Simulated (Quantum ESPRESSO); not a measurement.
## Fixed-spin-moment curve of NbCo

How stiff is the total moment of NbCo, and does E(M) have further minima?

Method: PBE; plane waves with GBRV 1.5 PBE potentials, no spin-orbit coupling, in Quantum ESPRESSO 7.5.

## Step 1: The structure

The structure is cubic, space group Pm-3m (No. 221). The conventional cell has a = 3.082 Å, b = 3.082 Å, c = 3.082 Å, α = 90.00°, β = 90.00°, γ = 90.00°. Nearest to Nb lie 8 Co at 2.67 Å. Co has 8 Nb at 2.67 Å nearest. Farther neighbours are not listed.

The cell comes from Materials Project 2023-11-01, a database of computed structures, and need not be the stable phase.

## Step 2: The free run

The input, pw.in:

```
&CONTROL
  calculation = 'scf'
  prefix = 'pwscf'
  outdir = './tmp'
  pseudo_dir = './pseudo'
  disk_io = 'nowf'
/
&SYSTEM
  ibrav = 0
  nat = 2
  ntyp = 2
  ecutwfc = 40
  ecutrho = 280
  nbnd = 23
  occupations = 'smearing'
  smearing = 'fd'
  degauss = 0.00367493
  nspin = 2
  starting_magnetization(1) = 0
  starting_magnetization(2) = 0.1176
/
&ELECTRONS
  conv_thr = 4d-09
  electron_maxstep = 150
  mixing_beta = 0.3
/
ATOMIC_SPECIES
Nb     92.9064 nb_pbe_v1.uspp.F.UPF
Co     58.9332 co_pbe_v1.2.uspp.F.UPF
CELL_PARAMETERS bohr
   5.8241926079    0.0000000000    0.0000000000
   0.0000000000    5.8241926079    0.0000000000
   0.0000000000    0.0000000000    5.8241926079
ATOMIC_POSITIONS crystal
Nb      0.0000000000    0.0000000000    0.0000000000
Co      0.5000000000    0.5000000000    0.5000000000
K_POINTS automatic
10 10 10 0 0 0
```

On the command line:

```bash
OMP_NUM_THREADS=1 mpirun -n 2 pw.x -nk 2 -in pw.in > pw.out
```

Log:

```text
Program PWSCF v.7.5 starts

     Message from routine setup:
     using ibrav=0 with symmetry is DISCOURAGED, use correct ibrav instead

     K-points division:     npool     =       2
     Subspace diagonalization in iterative solution of the eigenvalue problem:

     G-vector sticks info
     --------------------
     sticks:   dense  smooth     PW     G-vecs:    dense   smooth      PW
     Sum         749     437    145                15515     6763    1309

     Using Slab Decomposition

     bravais-lattice index     =            0
     lattice parameter (alat)  =       5.8242  a.u.
     unit-cell volume          =     197.5637 (a.u.)^3
     number of atoms/cell      =            2
     number of atomic types    =            2
     number of electrons       =        30.00
     number of Kohn-Sham states=           23
     kinetic-energy cutoff     =      40.0000  Ry
     charge density cutoff     =     280.0000  Ry
     scf convergence threshold =      4.0E-09
     mixing beta               =       0.3000
     number of iterations used =            8  plain     mixing
     Exchange-correlation= SLA  PW   PBE  PBE
                           (   1   4   3   4   0   0   0)

     celldm(1)=   5.824193  celldm(2)=   0.000000  celldm(3)=   0.000000
     celldm(4)=   0.000000  celldm(5)=   0.000000  celldm(6)=   0.000000

     crystal axes: (cart. coord. in units of alat)
               a(1) = (   1.000000   0.000000   0.000000 )
               a(2) = (   0.000000   1.000000   0.000000 )
               a(3) = (   0.000000   0.000000   1.000000 )

     reciprocal axes: (cart. coord. in units 2 pi/alat)
               b(1) = (  1.000000  0.000000  0.000000 )
               b(2) = (  0.000000  1.000000  0.000000 )
               b(3) = (  0.000000  0.000000  1.000000 )

     PseudoPot. # 1 for Nb read from file:
     nb_pbe_v1.uspp.F.UPF
     Pseudo is Ultrasoft + core correction, Zval = 13.0
     Generated by new atomic code, or converted to UPF format
     Using radial grid of  887 points,  6 beta functions with:
                l(1) =   0
                l(2) =   0
                l(3) =   1
                l(4) =   1
                l(5) =   2
                l(6) =   2
     Q(r) pseudized with  6 coefficients,  rinner =    1.000   1.000   1.000
                                                       1.000   1.000

     PseudoPot. # 2 for Co read from file:
     co_pbe_v1.2.uspp.F.UPF
     Pseudo is Ultrasoft + core correction, Zval = 17.0
     Generated by new atomic code, or converted to UPF format
     Using radial grid of  863 points,  6 beta functions with:
                l(1) =   0
                l(2) =   0
                l(3) =   1
                l(4) =   1
                l(5) =   2
                l(6) =   2
     Q(r) pseudized with  8 coefficients,  rinner =    1.200   1.200   1.200
                                                       1.200   1.200

     atomic species   valence    mass     pseudopotential
     Nb               13.00    92.90640     Nb( 1.00)
     Co               17.00    58.93320     Co( 1.00)

     Starting magnetic structure
     atomic species   magnetization
     Nb              0.000
     Co              0.118

     48 Sym. Ops., with inversion, found

   Cartesian axes

     site n.     atom                  positions (alat units)
         1        Nb     tau(   1) = (   0.0000000   0.0000000   0.0000000  )
         2        Co     tau(   2) = (   0.5000000   0.5000000   0.5000000  )

     number of k points=    56  Fermi-Dirac smearing, width (Ry)=  0.0037
                       cart. coord. in units 2pi/alat
        k(    1) = (   0.0000000   0.0000000   0.0000000), wk =   0.0010000
        k(    2) = (   0.0000000   0.0000000   0.1000000), wk =   0.0060000
        k(    3) = (   0.0000000   0.0000000   0.2000000), wk =   0.0060000
        k(    4) = (   0.0000000   0.0000000   0.3000000), wk =   0.0060000
        k(    5) = (   0.0000000   0.0000000   0.4000000), wk =   0.0060000
        [... 51 further k-points ...]

     Dense  grid:    15515 G-vectors     FFT dimensions: (  32,  32,  32)

     Smooth grid:     6763 G-vectors     FFT dimensions: (  24,  24,  24)

     Check: negative core charge=   -0.000028
     Generating pointlists ...
     new r_m :   0.3572 (alat units)  2.0806 (a.u.) for type    1
     new r_m :   0.3572 (alat units)  2.0806 (a.u.) for type    2

     Initial potential from superposition of free atoms

     starting charge      28.9973, renormalised to      30.0000
     Starting wfcs are   26 randomized atomic wfcs

     Self-consistent Calculation

     iteration #  1     ecut=    40.00 Ry     beta= 0.30
     Davidson diagonalization with overlap
     ethr =  1.00E-02,  avg # of iterations =  3.6

     total energy              =    -413.48701745 Ry
     estimated scf accuracy    <       8.27594518 Ry

     total magnetization       =     1.68 Bohr mag/cell
     absolute magnetization    =     1.89 Bohr mag/cell

     iteration #  2     ecut=    40.00 Ry     beta= 0.30
     Davidson diagonalization with overlap
     ethr =  1.00E-02,  avg # of iterations =  2.5

     total energy              =    -416.13408235 Ry
     estimated scf accuracy    <      13.06018459 Ry

     total magnetization       =     0.14 Bohr mag/cell
     absolute magnetization    =     0.16 Bohr mag/cell

     iteration #  3     ecut=    40.00 Ry     beta= 0.30
     Davidson diagonalization with overlap
     ethr =  1.00E-02,  avg # of iterations =  2.0

     total energy              =    -415.90918348 Ry
     estimated scf accuracy    <       2.54497160 Ry

     total magnetization       =     0.37 Bohr mag/cell
     absolute magnetization    =     0.43 Bohr mag/cell

     [... further iterations left out ...]

     iteration # 16     ecut=    40.00 Ry     beta= 0.30
     Davidson diagonalization with overlap
     ethr =  4.78E-09,  avg # of iterations =  2.5

     total energy              =    -416.42399607 Ry
     estimated scf accuracy    <       0.00000113 Ry

     total magnetization       =     1.75 Bohr mag/cell
     absolute magnetization    =     1.79 Bohr mag/cell

     iteration # 17     ecut=    40.00 Ry     beta= 0.30
     Davidson diagonalization with overlap
     ethr =  3.78E-09,  avg # of iterations =  1.7

     total energy              =    -416.42399646 Ry
     estimated scf accuracy    <       0.00000007 Ry

     total magnetization       =     1.74 Bohr mag/cell
     absolute magnetization    =     1.79 Bohr mag/cell

     iteration # 18     ecut=    40.00 Ry     beta= 0.30
     Davidson diagonalization with overlap
     ethr =  2.33E-10,  avg # of iterations =  2.0

     total energy              =    -416.42399658 Ry
     estimated scf accuracy    <       0.00000006 Ry

     total magnetization       =     1.74 Bohr mag/cell
     absolute magnetization    =     1.79 Bohr mag/cell

     iteration # 19     ecut=    40.00 Ry     beta= 0.30
     Davidson diagonalization with overlap
     ethr =  1.91E-10,  avg # of iterations =  1.3

     Magnetic moment per site  (integrated on atomic sphere of radius R)
     atom   1 (R=0.357)  charge= 10.3164  magn=  0.2002
     atom   2 (R=0.357)  charge= 16.0337  magn=  1.5126

     End of self-consistent calculation

     Number of k-points >= 100: set verbosity='high' to print the bands.

     the Fermi energy is    18.4094 ev

!    total energy              =    -416.42399660 Ry
     estimated scf accuracy    <          9.7E-10 Ry
     smearing contrib. (-TS)   =      -0.00107382 Ry
     internal energy E=F+TS    =    -416.42292279 Ry

     The total energy is F=E-TS. E is the sum of the following terms:
     one-electron contribution =    -197.82954786 Ry
     hartree contribution      =     116.45567845 Ry
     xc contribution           =     -51.07184732 Ry
     ewald contribution        =    -283.97720606 Ry

     total magnetization       =     1.74 Bohr mag/cell
     absolute magnetization    =     1.79 Bohr mag/cell

     convergence has been achieved in  19 iterations

=------------------------------------------------------------------------------=
   JOB DONE.
=------------------------------------------------------------------------------=
```

Run time: 24 s. Hardware: 2 MPI ranks of AMD EPYC 7R43, shared host; peak memory 0.21 GiB; 48 s of CPU time.

Spin moment in the atom's sphere by atom:

```tsv
atom	spin moment in the atom's sphere (μB)
Nb1	0.20
Co2	1.51
```

This step gave:

| Property | Result |
| --- | --- |
| smearing term TS | 0.01461 eV |
| magnetization | 1.744 μB |
| absolute magnetization | 1.787 μB |
| final state | ferromagnetic |

## Step 3: Moment fixed at 0 μB

The two spin channels are filled to separate Fermi energies, so that the total moment meets the target. Half of the up one less the down one is the slope dE/dM.

Edit pw.in of step 2 so:

```diff
@@ -19,3 +19,4 @@
   starting_magnetization(1) = 0
-  starting_magnetization(2) = 0.1176
+  starting_magnetization(2) = 0.0059
+  tot_magnetization = 0
 /
```

Log:

```text
     [... lines left out ...]
Program PWSCF v.7.5 starts
     [... lines left out ...]
     number of atoms/cell      =            2
     [... lines left out ...]
     number of electrons       =        30.00 (up:  15.00, down:  15.00)
     number of Kohn-Sham states=           23
     kinetic-energy cutoff     =      40.0000  Ry
     charge density cutoff     =     280.0000  Ry
     scf convergence threshold =      4.0E-09
     [... lines left out ...]
     48 Sym. Ops., with inversion, found
     [... lines left out ...]
     number of k points=    56  Fermi-Dirac smearing, width (Ry)=  0.0037
     [... lines left out ...]
     iteration # 22     ecut=    40.00 Ry     beta= 0.30
     [... lines left out ...]
     Magnetic moment per site  (integrated on atomic sphere of radius R)
     atom   1 (R=0.357)  charge= 10.2953  magn=  0.0000
     atom   2 (R=0.357)  charge= 16.0817  magn= -0.0000
     [... lines left out ...]
     the spin up/dw Fermi energies are    18.3201   18.3200 ev
!    total energy              =    -416.41619192 Ry
     estimated scf accuracy    <          3.2E-10 Ry
     smearing contrib. (-TS)   =      -0.00222619 Ry
     [... lines left out ...]
     total magnetization       =    -0.00 Bohr mag/cell
     absolute magnetization    =     0.00 Bohr mag/cell
     convergence has been achieved in  22 iterations
```

The job ended after 26 s (2 MPI ranks; peak memory 0.21 GiB).

This step gave:

| Property | Result |
| --- | --- |
| magnetization | 0 μB |
| absolute magnetization | 0 μB |
| half the difference of the two Fermi energies | 0 meV |
| largest moment | 0 μB |

## Step 4: Moment fixed at 0.235 μB

Edit pw.in of step 3 so:

```diff
@@ -19,4 +19,4 @@
   starting_magnetization(1) = 0
-  starting_magnetization(2) = 0.0059
-  tot_magnetization = 0
+  starting_magnetization(2) = 0.0138
+  tot_magnetization = 0.235
 /
```

Log:

```text
     [... lines left out ...]
Program PWSCF v.7.5 starts
     [... lines left out ...]
     number of atoms/cell      =            2
     [... lines left out ...]
     number of electrons       =        30.00 (up:  15.12, down:  14.88)
     number of Kohn-Sham states=           23
     kinetic-energy cutoff     =      40.0000  Ry
     charge density cutoff     =     280.0000  Ry
     scf convergence threshold =      4.0E-09
     [... lines left out ...]
     48 Sym. Ops., with inversion, found
     [... lines left out ...]
     number of k points=    56  Fermi-Dirac smearing, width (Ry)=  0.0037
     [... lines left out ...]
     iteration # 17     ecut=    40.00 Ry     beta= 0.30
     [... lines left out ...]
     Magnetic moment per site  (integrated on atomic sphere of radius R)
     atom   1 (R=0.357)  charge= 10.2960  magn= -0.0105
     atom   2 (R=0.357)  charge= 16.0802  magn=  0.2625
     [... lines left out ...]
     the spin up/dw Fermi energies are    18.2956   18.3564 ev
!    total energy              =    -416.41646171 Ry
     estimated scf accuracy    <          2.8E-09 Ry
     smearing contrib. (-TS)   =      -0.00225812 Ry
     [... lines left out ...]
     total magnetization       =     0.23 Bohr mag/cell
     absolute magnetization    =     0.29 Bohr mag/cell
     convergence has been achieved in  17 iterations
```

Run time: 21 s. Hardware: 2 MPI ranks; peak memory 0.21 GiB; 42 s of CPU time.

Spin moment in the atom's sphere by atom:

```tsv
atom	spin moment in the atom's sphere (μB)
Nb1	-0.011
Co2	0.263
```

Numbers from this step:

| Quantity | Value |
| --- | --- |
| magnetization | 0.235 μB |
| absolute magnetization | 0.291 μB |
| half the difference of the two Fermi energies | -30.4 meV |

## Step 5: Moment fixed at 0.471 μB

Edit pw.in of step 4 so:

```diff
@@ -19,4 +19,4 @@
   starting_magnetization(1) = 0
-  starting_magnetization(2) = 0.0138
-  tot_magnetization = 0.235
+  starting_magnetization(2) = 0.0277
+  tot_magnetization = 0.471
 /
```

Log:

```text
     [... lines left out ...]
Program PWSCF v.7.5 starts
     [... lines left out ...]
     number of atoms/cell      =            2
     [... lines left out ...]
     number of electrons       =        30.00 (up:  15.24, down:  14.76)
     number of Kohn-Sham states=           23
     kinetic-energy cutoff     =      40.0000  Ry
     charge density cutoff     =     280.0000  Ry
     scf convergence threshold =      4.0E-09
     [... lines left out ...]
     48 Sym. Ops., with inversion, found
     [... lines left out ...]
     number of k points=    56  Fermi-Dirac smearing, width (Ry)=  0.0037
     [... lines left out ...]
     iteration # 17     ecut=    40.00 Ry     beta= 0.30
     [... lines left out ...]
     Magnetic moment per site  (integrated on atomic sphere of radius R)
     atom   1 (R=0.357)  charge= 10.2983  magn= -0.0069
     atom   2 (R=0.357)  charge= 16.0764  magn=  0.5066
     [... lines left out ...]
     the spin up/dw Fermi energies are    18.2833   18.3959 ev
!    total energy              =    -416.41721759 Ry
     estimated scf accuracy    <          5.3E-10 Ry
     smearing contrib. (-TS)   =      -0.00230443 Ry
     [... lines left out ...]
     total magnetization       =     0.47 Bohr mag/cell
     absolute magnetization    =     0.55 Bohr mag/cell
     convergence has been achieved in  17 iterations
```

The job ended after 23 s (2 MPI ranks; peak memory 0.21 GiB).

Numbers from this step:

- magnetization: 0.471 μB
- absolute magnetization: 0.547 μB
- half the difference of the two Fermi energies: -56.3 meV
- largest moment: 0.5066 μB

## Step 6: E(M)

The runs not shown differ in the target, the start and the number of states alone. The point at 1.74 μB is the free run, entered with slope zero.

Energy over the lowest against total spin moment:

```tsv
total spin moment (μB a cell)	energy over the lowest (meV a cell)
0.000	106
0.235	103
0.471	92.2
0.706	76.6
0.942	58.3
1.177	38.3
1.412	17.3
1.648	1.81
1.744	0
1.883	5.01
2.119	54.3
2.354	150
```

The dE/dM by total spin moment:

```tsv
total spin moment (μB a cell)	dE/dM (meV/μB)
0.000	0.00421
0.235	-30.4
0.471	-56.3
0.706	-74.5
0.942	-80.4
1.177	-89.2
1.412	-85.1
1.648	-36.2
1.744	0
1.883	79.7
2.119	320
2.354	492
```

Table of largest site moment by total spin moment:

```tsv
total spin moment (μB a cell)	largest site moment (μB)
0.000	8.5e-6
0.235	0.262
0.471	0.507
0.706	0.735
0.942	0.950
1.177	1.16
1.412	1.34
1.648	1.47
1.744	1.51
1.883	1.56
2.119	1.63
2.354	1.70
```

## Step 7: Results

* moment of the free run: 1.74 μB a cell
* energy at zero total moment: 106 meV a cell over the lowest
* ΔE/ΔM² from the lowest point to 2.12 and to 1.41 μB: 385 and 158 meV/μB²

At zero total moment the site moments vanish, so the 106 meV a cell is the energy of forming them. The points show one minimum alone. The cell holds one seeded atom, so opposed orders, which may lie lower, cannot form in it.

[Logs and program files are shortened in this print: banners, set-up blocks, solver, clock and traceback lines can be left out without a mark of their own.]

[Logs are printed without paths, hosts, clocks, repeated set-up lines and the standing remarks that a program may print on its own settings, such as how far it seeks lower states.]

[Hosts, paths, dates, database ids (printed as entryN), source tags and the programs' standing remarks are cut or masked in the printed files.]

[Where a cell is said to come from a database of computed structures, the database is the Materials Project.]
